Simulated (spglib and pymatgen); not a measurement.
## Tm(BIr)4 structure problem

The cell below is in an arbitrary setting: basis, origin, orientation and order of atoms are not standard.

```xyz
18
Lattice="-2.5123 -9.0042 -5.0249 7.8838 -3.2152 -3.3572 2.3445 -8.3888 -2.8097" Properties=species:S:1:pos:R:3 pbc="T T T"
B      3.7273    -2.2021    -1.8378
B      1.5430    -5.5296    -2.6415
B      3.7782    -8.1266    -4.5671
B      0.9791   -12.7824    -5.9074
B      5.9625    -4.7991    -3.7634
B      4.3340   -10.9364    -7.2586
B      2.0988    -8.3394    -5.3331
B      6.6277   -13.4007    -7.3390
Ir     5.0616    -9.2214    -6.0565
Ir     2.9272   -12.6121    -6.9522
Ir     0.3652    -9.7065    -5.4162
Ir     7.4787    -8.9151    -4.9540
Ir     5.5617    -6.8226    -4.5759
Ir     5.3443   -12.3058    -5.8497
Ir     4.8442   -14.7046    -7.3302
Ir     2.1568    -8.6055    -3.1328
Tm    -0.5393    -7.2127    -4.1259
Tm     0.7168    -2.7106    -1.6134
```

### Question
What is the symmetry of this crystal? Give space group, standard cell and sites.

### Answer
Tetragonal, point group 4/mmm, Pearson symbol tP18; the primitive cell holds 18 atoms. Sites, in one of the equivalent choices of origin:

Space group P4₂/nmc, origin choice 1 (No. 137); a = b = 5.3735 Å, c = 7.4087 Å, α = β = γ = 90.00°

```
atom  site  symmetry       x       y       z
----  ----  --------  ------  ------  ------
Tm      2a      -4m2  0.0000  0.0000  0.0000
B       8g       .m.  0.3271  0.0000  0.3467
Ir      8g       .m.  0.0000  0.2488  0.3549
```

The structure is the DFT-relaxed one (GGA, GGA+U or r2SCAN) of Materials Project entry mp-1178924. By spglib and pymatgen, symprec 0.01 Å.
